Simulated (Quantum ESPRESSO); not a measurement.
Quantum ESPRESSO 7.5 runs on several systems. Levels: (1) DFT, PBE, plane waves, SSSP 1.1.2 efficiency PBE; (2) DFT, PBE, plane waves, PseudoDojo 0.5 standard norm-conserving PBE (local tails restored to the Coulomb form). Common settings: task = scf, tprnfor = true, tstress = false, diagonalization = david (default), mixing_mode = plain (default), mixing_beta = 0.7 (default), mixing_ndim = 8 (default).

One run each, counts alone.

```csv
no.,system,kind,level,k_points,ecutwfc,ecutrho,occupations,k-points computed,bands,electrons,layout,SCF iterations
1,"bcc Fe (Fe8), 8 atoms, spin-polarised from a ferromagnetic start (nspin = 2, starting_magnetization 0.3 on Fe)","metal, bulk, spin-polarised",(1),3×3×3,45 Ry,360 Ry,smearing,4,77,128,8 ranks,15
2,"bcc Mo, atoms displaced (Mo10), 10 atoms","metal, long cell",(1),4×4×1,45 Ry,360 Ry,smearing,10,84,140,8 ranks,31
3,"bcc Mo, atoms displaced (Mo8), 8 atoms","metal, bulk",(1),2×2×4,45 Ry,360 Ry,smearing,12,67,112,8 ranks,20
4,"Al(100) slab of 7 layers, 1x1 (Al7), unrelaxed, 7 atoms","metal, slab or sheet",(1),12×12×1,45 Ry,360 Ry,smearing,28,15,21,8 ranks,15
5,"graphene sheet, 2x2, atoms displaced (C8), 8 atoms","group-14 elements, slab or sheet",(2),4×4×1,82 Ry,328 Ry,smearing,10,20,32,8 ranks,10
6,"zinc-blende GaAs, atoms displaced (Ga8As8), 16 atoms","compound, bulk",(1),2×2×2,45 Ry,360 Ry,smearing,8,86,144,8 ranks,14
7,"MoS2 sheet, 2x2, atoms displaced (Mo4S8), 12 atoms","compound, slab or sheet",(1),3×3×1,45 Ry,360 Ry,fixed,5,52,104,8 ranks,27
8,"diamond-structure Si with 1 Ge on Si sites, atoms displaced (Si15Ge), unrelaxed at the host's lattice constant, 16 atoms","group-14 elements, bulk",(1),2×2×2,45 Ry,360 Ry,smearing,8,44,74,8 ranks,11
```

Changes, each made alone in every run:
A. mixing_mode: plain (default) → TF; mixing_beta: 0.7 (default) → 0.2
B. mixing_mode: plain (default) → local-TF; mixing_beta: 0.7 (default) → 0.1
C. mixing_mode: plain (default) → TF; mixing_beta: 0.7 (default) → 0.1

Q: Where does each change help in SCF iterations, and where does it hurt (bar: 25 % and three or more)?

A: 
- A helps for 2 and costs for 1, 4, 5, 6, 7, 8; within the bar: 3.
- B helps for no system and costs for 1, 4, 5, 6, 7, 8; within the bar: 2, 3.
- C helps for no system and costs for 1, 4, 5, 6, 8; within the bar: 2, 3; not converged: 7.

| no. | before | A (ratio) | B (ratio) | C (ratio) |
|---|---|---|---|---|
| 1 | 15 | 19 (1.3) | 33 (2.2) | 39 (2.6) |
| 2 | 31 | 17 (0.55) | 25 (0.81) | 26 (0.84) |
| 3 | 20 | 17 (0.85) | 19 (0.95) | 24 (1.2) |
| 4 | 15 | 27 (1.8) | 30 (2.0) | 44 (2.9) |
| 5 | 10 | 26 (2.6) | 21 (2.1) | 35 (3.5) |
| 6 | 14 | 29 (2.1) | 46 (3.3) | 58 (4.1) |
| 7 | 27 | 68 (2.5) | 51 (1.9) | not converged |
| 8 | 11 | 15 (1.4) | 15 (1.4) | 17 (1.5) |

Pairs with a ratio agree in their result (bars such as 1.0 meV/atom in energy, 0.020 μB/atom in absolute magnetization).
